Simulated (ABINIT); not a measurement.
An input for ABINIT 10.8.3 (AgBr (Fm-3m)):

```
acell 3*1.0 Angstrom
rprim 
  -0.000000000000 2.870150000000 2.870150000000
  2.870150000000 0.000000000000 2.870150000000
  2.870150000000 2.870150000000 0.000000000000
ntypat 2
znucl 47 35
natom 2
typat 1 2
xred 
  0.000000000000 0.000000000000 0.000000000000
  0.500000000000 0.500000000000 0.500000000000
pp_dirpath "pseudos"
pseudos "Ag.upf, Br.upf"
ecut 37
ngkpt 2 2 2
nshiftk 1
shiftk 0 0 0
kptopt 1
chksymbreak 0
irdden 1
istwfk *1
nband 97
prtvol 0
optdriver 6
gwr_task "HDIAGO"
paral_kgb 0
occopt 1
indata_prefix "in"
outdata_prefix "out"
tmpdata_prefix "tmp"
```

The database entry behind the starting cell differs from later determinations by our own check (about 0.6 % short of the room-temperature cell), so it need not match the best structure at ambient conditions.

```sh
OMP_NUM_THREADS=1 mpirun -n 8 abinit run.abi > log
```

Question: Estimate wall time and host memory on 8 MPI ranks of AMD EPYC 7R43, shared host.

It took 16 s; on shared hardware allow 8.2 s to 33 s. Peak host memory was 4 GiB.

[Paths, hosts, dates, memory and timing lines, banners, echoed tables and standing remarks are left out of the program output.]

[Logs are printed without paths, hosts, clocks, repeated set-up lines and the standing remarks that a program may print on its own settings, such as how far it seeks lower states.]

[Runs of the session that timed out or met a known fault of the program may be left out.]

[Hosts, paths, dates, database ids (printed as entryN), source tags and the programs' standing remarks are cut or masked in the printed files.]

[G0W0 gaps are taken among the corrected bands and points alone; a level outside them can change the order at an edge.]

[Where the unnamed code stands beside ABINIT at settings called matched, ABINIT's density can come from a denser mesh and the files from another edition; pairs whose starting gaps differed by over 0.03 eV were left out, so agreement reads better than it is.]
